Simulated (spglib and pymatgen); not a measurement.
```cif
data_C4Nd2Rh2
_chemical_formula_sum 'Nd2 Rh2 C4'
_space_group_name_H-M_alt 'Amm2'
_space_group_IT_number 38
_space_group_name_Hall 'A 2 -2'
_cell_length_a 3.71836
_cell_length_b 4.73082
_cell_length_c 6.63714
_cell_angle_alpha 90.000
_cell_angle_beta 90.000
_cell_angle_gamma 90.000
loop_
_atom_site_label
_atom_site_type_symbol
_atom_site_symmetry_multiplicity
_atom_site_Wyckoff_symbol
_atom_site_fract_x
_atom_site_fract_y
_atom_site_fract_z
_atom_site_occupancy
Nd1 Nd 2 a 0.00000 0.00000 0.97496 1
Rh1 Rh 2 b 0.50000 0.50000 0.85075 1
C1 C 4 e 0.50000 0.35734 0.16115 1
```

**Question.** Compute the powder pattern for Cu Kα radiation (λ = 1.54184 Å).

**Answer.** Simulated powder pattern, Cu Kα, λ = 1.54184 Å (kinematic, ideal powder, no thermal factors, no anomalous dispersion; the 30 strongest lines at most, above 1 %, up to 2θ = 90°):

```csv
2θ (°),d (Å),I/Imax (%),hkl
23.09,3.852,18,(011)
26.87,3.319,20,(002)
33.49,2.675,100,(111)
36.28,2.476,24,(102)
38.04,2.365,20,(020)
45.25,2.004,23,(013)
47.19,1.926,12,(022)
49.00,1.859,11,(200)
51.82,1.764,5.2,(113)
53.58,1.710,15,(122)
54.83,1.674,3.7,(211)
56.76,1.622,5.2,(202)
60.33,1.534,2.2,(031)
61.16,1.515,9.8,(104)
63.66,1.462,8.4,(220)
65.85,1.418,13,(131)
68.89,1.363,13,(213)
70.38,1.338,6.8,(222)
73.79,1.284,4.2,(033)
74.20,1.278,4.4,(015)
74.34,1.276,11,(124)
78.86,1.214,1.8,(133)
79.26,1.209,1.6,(115)
81.31,1.183,1.8,(231)
81.36,1.183,1.9,(040)
81.59,1.180,7.4,(311)
83.20,1.161,2.2,(302)
87.58,1.114,2.2,(042)
88.36,1.106,1.1,(006)
```

Structure: Materials Project mp-8540, relaxed with DFT. (spglib and pymatgen; tolerance 0.01 Å.)
